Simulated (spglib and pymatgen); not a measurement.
# Sc2MnSe4 structure problem

An unreduced description of a crystal follows.

```yaml
crystal:
  lattice:
    - [0.00000, -5.56341, -5.56341]
    - [5.56341, 0.00000, 5.56341]
    - [-5.56341, 0.00000, 5.56341]
  atoms:
    - { symbol: Mn, position: [0.02794, 0.32877, 0.84582] }
    - { symbol: Mn, position: [0.52794, 0.07877, 0.09582] }
    - { symbol: Sc, position: [0.27794, 0.20377, 0.47082] }
    - { symbol: Sc, position: [0.27794, 0.70377, 0.47082] }
    - { symbol: Sc, position: [0.77794, 0.70377, 0.47082] }
    - { symbol: Sc, position: [0.77794, 0.70377, 0.97082] }
    - { symbol: Se, position: [0.26514, 0.94737, 0.70162] }
    - { symbol: Se, position: [0.79074, 0.94737, 0.22722] }
    - { symbol: Se, position: [0.29074, 0.46017, 0.71442] }
    - { symbol: Se, position: [0.76514, 0.46017, 0.71442] }
    - { symbol: Se, position: [0.26514, 0.94737, 0.22722] }
    - { symbol: Se, position: [0.76514, 0.93457, 0.71442] }
    - { symbol: Se, position: [0.29074, 0.46017, 0.24002] }
    - { symbol: Se, position: [0.79074, 0.47297, 0.22722] }
```

Q: Determine the space group and list the independent atoms.

A: Cubic, point group m-3m, Pearson symbol cF56, spinel structure; the primitive cell holds 14 atoms. Sites, in one of the equivalent choices of origin:

Space group Fd-3m, origin choice 1 (No. 227); a = b = c = 11.127 Å, α = β = γ = 90.00°

```
atom  site  symmetry       x       y       z
----  ----  --------  ------  ------  ------
Sc     16c      .-3m  0.1250  0.1250  0.1250
Mn      8b      -43m  0.5000  0.5000  0.5000
Se     32e       .3m  0.3686  0.3686  0.3686
```

Coordinates from mp-14928 of the Materials Project (computed, not measured). By spglib and pymatgen, symprec 0.01 Å.
